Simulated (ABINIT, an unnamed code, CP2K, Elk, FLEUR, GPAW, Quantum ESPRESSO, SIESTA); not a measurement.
## Li2S (P1, 3 atoms in the cell) computed with different codes at matched settings

Self-consistent single point.

```
Li2S
1.0
    0.00000     2.86000     2.86000
    2.86000     0.00000     2.86000
    2.86000     2.86000     0.00000
Li S
2 1
Direct
  0.24969   0.21607   0.25865
  0.73156   0.75944   0.72872
  0.01875   0.02449   0.01263
```

All programs got the same cell, k-point mesh and kind of occupations (in the unnamed code's words: kpoints.mp_grid.grid = 5 5 5; scf.occupations.method = fermi_dirac; scf.occupations.width = 0.0015 Ry); potentials, basis and cutoffs are each program's usual ones.

| code | model | pressure (GPa) | largest force (eV/Å) | gap on the mesh (eV) | k-points | cutoff |
|---|---|---|---|---|---|---|
| Quantum ESPRESSO | PBE, SSSP 1.1.2 efficiency (PBE) pseudopotentials | 1.27 | 1.107 | 3.575 | 63 | 40 Ry |
| Elk | PBE, all-electron FP-LAPW, Elk's shipped species files, APW+lo basis with extra local orbitals | – | 1.111 | 3.572 | 125 | rgkmax 8 |
| GPAW | PBE, GPAW PAW datasets PBE (gpaw-data 1.0.1) | 1.89 | 1.175 | 3.567 | 63 | 600 eV |
| ABINIT | PBE, norm-conserving pseudopotentials (PseudoDojo nc-sr-05 PBE standard) | 1.28 | 1.111 | 3.576 | 63 | 37 Ha |
| unnamed code | PBE, default PAW files | 1.27 | 1.105 | 3.574 | 63 | default |
| CP2K | PBE, GPW, DZVP-MOLOPT-SR-GTH basis, GTH-PBE potentials (GTH_POTENTIALS) | 1.80 | 1.149 | 3.811 | 63 | grid 400 Ry |
| FLEUR | PBE, all-electron FLAPW (FLEUR), scalar-relativistic valence | – | – | 3.577 | 63 | Kmax 4.5 1/bohr |
| SIESTA | GGA PBE, numerical atomic orbitals TZP, PseudoDojo PBE standard norm-conserving potentials (rewritten from UPF to PSML) | 1.51 | 1.206 | 3.625 | 63 | grid 300 Ry |

Size of the force on each atom (eV/Å):

```json
[
 {"code": "Quantum ESPRESSO", "Li1": "0.825", "Li2": "0.399", "S3": "1.107"},
 {"code": "Elk", "Li1": "0.828", "Li2": "0.399", "S3": "1.111"},
 {"code": "GPAW", "Li1": "0.877", "Li2": "0.418", "S3": "1.175"},
 {"code": "ABINIT", "Li1": "0.828", "Li2": "0.400", "S3": "1.111"},
 {"code": "unnamed code", "Li1": "0.823", "Li2": "0.398", "S3": "1.105"},
 {"code": "CP2K", "Li1": "0.859", "Li2": "0.438", "S3": "1.149"},
 {"code": "SIESTA", "Li1": "0.894", "Li2": "0.443", "S3": "1.206"}
]
```

A dash marks a value that a program does not give, or that is left out as unsure.

Gaps are read on the mesh. Another mesh or the band path gives a smaller gap, so these values are not converged in the mesh.

The spread over the programs that give each value: pressure within 0.62 GPa; largest force within 0.101 eV/Å; gap on the mesh within 0.244 eV.

The starting cell has typed, rounded lattice constants, without a prior relaxation at this level. Its atoms were displaced at random from the sites of space group no. 225. On the unnamed code's run: In the base run, forces exceed 1 eV/Å. Another mesh or the band path of this cell gives a smaller gap, so this value is not converged in the mesh.

Problem. Why do the programs differ, and what cannot be compared?

Solution. Differences of this kind can come from the potentials, where these differ, and from what each basis and cutoff leave unconverged. The valence holds different numbers of electrons (Quantum ESPRESSO 12, GPAW 8, ABINIT 12, the unnamed code 12, CP2K 12, FLEUR 8, SIESTA 12). The zero of total energies and Fermi levels follows the potentials and each program's conventions, so they are not compared here. CP2K and SIESTA use small atom-centred bases, whose incompleteness enters pressures, forces and empty levels differently from a plane-wave cutoff. Elk and FLEUR treat all electrons, but the usual bases taken here (sphere radii, linearisation, local orbitals, empty states) were not tested for convergence, so the values are no reference for the others. The unnamed code's pressure is given at a fixed set of plane waves, as the other plane-wave codes print theirs. The unnamed code's smearing width was typed in Ry to four decimals, so it matches the others to a few per cent. The programs reduce the same mesh by symmetry to different extents, which changes the work and not the result.

Keys are those of the unnamed code.
